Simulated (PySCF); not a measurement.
Gas-phase reaction: GeH2 + GeHF3 + HF → 2 GeH2F2

Method: PySCF energies (xtb for GFN2) plus ideal-gas RRHO corrections (1 bar). † marks an energy on the PBE0/def2-TZVP geometry and frequencies; other levels use their own. MP2 freezes the core. 6-31G* has spherical d functions here. All species are closed-shell singlets. B3LYP is the form with VWN-RPA correlation. Ge: all electrons, no relativistic terms. GeH2, GeHF3, GeH2F2: computed as isolated molecules; such fragments, hydroxides, amides, oligomers or adducts are transient or little studied in the gas. MP2 isn't extrapolated to the basis-set limit.

```tsv
level	ΔH°(298 K), kJ
B3LYP/6-31G*	[?]
BLYP/def2-TZVP†	-200
GFN2-xTB	-234
HF/6-31G*	[?]
HF/def2-TZVP†	[?]
MP2/def2-TZVPP†	[?]
PBE/def2-SVP	-235
PBE0/def2-QZVP†	-217
PBE0/def2-TZVP	-222
r2SCAN/def2-TZVP†	-239
```

### Question
Complete the blanks.

### Answer

- B3LYP/6-31G*, ΔH°(298 K), kJ: -232
- HF/6-31G*, ΔH°(298 K), kJ: -231
- HF/def2-TZVP†, ΔH°(298 K), kJ: -219
- MP2/def2-TZVPP†, ΔH°(298 K), kJ: -232
